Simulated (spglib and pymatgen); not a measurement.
**ErH$_{2}$ in Fm-3m**

Space group Fm-3m (No. 225); a = 5.0963 Å, b = 5.0963 Å, c = 5.0963 Å, α = 90.00°, β = 90.00°, γ = 90.00°

```
atom  site  symmetry       x       y       z
----  ----  --------  ------  ------  ------
Er      4a      m-3m  0.0000  0.0000  0.0000
H       8c      -43m  0.2500  0.2500  0.2500
```

Problem. Generate every atomic position in the conventional cell.

Solution. 12 atoms, in fractional coordinates:

| atom | x | y | z |
|---|---|---|---|
| Er | 0.0000 | 0.0000 | 0.0000 |
| Er | 0.0000 | 0.5000 | 0.5000 |
| Er | 0.5000 | 0.0000 | 0.5000 |
| Er | 0.5000 | 0.5000 | 0.0000 |
| H | 0.2500 | 0.2500 | 0.2500 |
| H | 0.2500 | 0.2500 | 0.7500 |
| H | 0.2500 | 0.7500 | 0.2500 |
| H | 0.2500 | 0.7500 | 0.7500 |
| H | 0.7500 | 0.2500 | 0.2500 |
| H | 0.7500 | 0.2500 | 0.7500 |
| H | 0.7500 | 0.7500 | 0.2500 |
| H | 0.7500 | 0.7500 | 0.7500 |

Structure: Materials Project mp-24192, relaxed with DFT. (spglib and pymatgen; tolerance 0.01 Å.)
